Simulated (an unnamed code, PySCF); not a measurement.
Zn(SMe)(SiH3) (CH₆SSiZn), SMILES [S](C)[Zn][SiH3]. Atoms are numbered in the order given.

```xyz
10

Zn     0.2645     0.1199     0.1498
S     -0.2021    -0.5309    -1.8781
C     -1.9723    -0.9424    -1.6556
H     -2.1224    -1.7484    -0.9222
H     -2.3493    -1.2954    -2.6261
H     -2.5685    -0.0662    -1.3609
Si     0.7565     0.8156     2.3425
H      0.1613    -0.1081     3.3579
H      0.2235     2.1849     2.6234
H      2.2316     0.8535     2.5884
```
Charge 0, spin multiplicity 1.

The structure is a stationary point at ωB97X-D3(BJ)/def2-SVP. The structure was generated by enumeration; whether it is a known compound was not checked. The values are those of a single conformer.

Two levels are set side by side: PBE-D3(BJ)/def2-SVP (unnamed code) and ωB97X-D3(BJ)/def2-SVP (PySCF). Each level has its own optimised geometry; the coordinates shown are those of the second. Differences are taken from unrounded values.

| quantity | ωB97X-D3(BJ) | PBE-D3(BJ) | PBE-D3(BJ) minus ωB97X-D3(BJ) |
|---|---|---|---|
| mean bond length (Å) | 1.572 | 1.583 | 0.011 |
| bond Zn1–S2 (Å) | 2.180 | 2.197 | 0.017 |
| bond Zn1–Si7 (Å) | 2.352 | 2.359 | 0.007 |
| bond S2–C3 (Å) | 1.831 | 1.846 | 0.015 |
| bond C3–H4 (Å) | 1.100 | 1.107 | 0.007 |
| bond C3–H5 (Å) | 1.099 | 1.107 | 0.008 |
| bond C3–H6 (Å) | 1.100 | 1.107 | 0.007 |
| bond Si7–H8 (Å) | 1.496 | 1.509 | 0.013 |
| bond Si7–H9 (Å) | 1.496 | 1.508 | 0.013 |
| bond Si7–H10 (Å) | 1.496 | 1.509 | 0.013 |

GGA bonds tend to be longer and softer than those of functionals with exact exchange. Differences between two approximate levels are no errors against the true value.
